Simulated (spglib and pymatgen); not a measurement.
## CsCu2F6 in I4₁/amd

Space group I4₁/amd, origin choice 1 (No. 141); a = 7.273 Å, b = 7.273 Å, c = 10.015 Å, α = 90.00°, β = 90.00°, γ = 90.00°

```tsv
atom	site	symmetry	x	y	z
Cs	4a	-4m2	0.0000	0.0000	0.0000
Cu	8d	.2/m.	0.2500	0.0000	0.3750
F	16g	..2	0.3100	0.3100	0.0000
F	8e	2mm.	0.0000	0.0000	0.3034
```

Question: Expand the sites to the full conventional cell.

Answer: 36 atoms, in fractional coordinates:

```json
[
 {"atom": "Cs", "x": "0.0000", "y": "0.0000", "z": "0.0000"},
 {"atom": "Cs", "x": "0.0000", "y": "0.5000", "z": "0.2500"},
 {"atom": "Cs", "x": "0.5000", "y": "0.0000", "z": "0.7500"},
 {"atom": "Cs", "x": "0.5000", "y": "0.5000", "z": "0.5000"},
 {"atom": "Cu", "x": "0.0000", "y": "0.2500", "z": "0.6250"},
 {"atom": "Cu", "x": "0.0000", "y": "0.7500", "z": "0.6250"},
 {"atom": "Cu", "x": "0.2500", "y": "0.0000", "z": "0.3750"},
 {"atom": "Cu", "x": "0.2500", "y": "0.5000", "z": "0.8750"},
 {"atom": "Cu", "x": "0.5000", "y": "0.2500", "z": "0.1250"},
 {"atom": "Cu", "x": "0.5000", "y": "0.7500", "z": "0.1250"},
 {"atom": "Cu", "x": "0.7500", "y": "0.0000", "z": "0.3750"},
 {"atom": "Cu", "x": "0.7500", "y": "0.5000", "z": "0.8750"},
 {"atom": "F", "x": "0.1900", "y": "0.1900", "z": "0.5000"},
 {"atom": "F", "x": "0.1900", "y": "0.3100", "z": "0.7500"},
 {"atom": "F", "x": "0.1900", "y": "0.6900", "z": "0.7500"},
 {"atom": "F", "x": "0.1900", "y": "0.8100", "z": "0.5000"},
 {"atom": "F", "x": "0.3100", "y": "0.1900", "z": "0.2500"},
 {"atom": "F", "x": "0.3100", "y": "0.3100", "z": "0.0000"},
 {"atom": "F", "x": "0.3100", "y": "0.6900", "z": "0.0000"},
 {"atom": "F", "x": "0.3100", "y": "0.8100", "z": "0.2500"},
 {"atom": "F", "x": "0.6900", "y": "0.1900", "z": "0.2500"},
 {"atom": "F", "x": "0.6900", "y": "0.3100", "z": "0.0000"},
 {"atom": "F", "x": "0.6900", "y": "0.6900", "z": "0.0000"},
 {"atom": "F", "x": "0.6900", "y": "0.8100", "z": "0.2500"},
 {"atom": "F", "x": "0.8100", "y": "0.1900", "z": "0.5000"},
 {"atom": "F", "x": "0.8100", "y": "0.3100", "z": "0.7500"},
 {"atom": "F", "x": "0.8100", "y": "0.6900", "z": "0.7500"},
 {"atom": "F", "x": "0.8100", "y": "0.8100", "z": "0.5000"},
 {"atom": "F", "x": "0.0000", "y": "0.0000", "z": "0.3034"},
 {"atom": "F", "x": "0.0000", "y": "0.0000", "z": "0.6966"},
 {"atom": "F", "x": "0.0000", "y": "0.5000", "z": "0.5534"},
 {"atom": "F", "x": "0.0000", "y": "0.5000", "z": "0.9466"},
 {"atom": "F", "x": "0.5000", "y": "0.0000", "z": "0.0534"},
 {"atom": "F", "x": "0.5000", "y": "0.0000", "z": "0.4466"},
 {"atom": "F", "x": "0.5000", "y": "0.5000", "z": "0.1966"},
 {"atom": "F", "x": "0.5000", "y": "0.5000", "z": "0.8034"}
]
```

The structure is the DFT-relaxed one (GGA, GGA+U or r2SCAN) of Materials Project entry mp-14581. By spglib and pymatgen, symprec 0.01 Å.
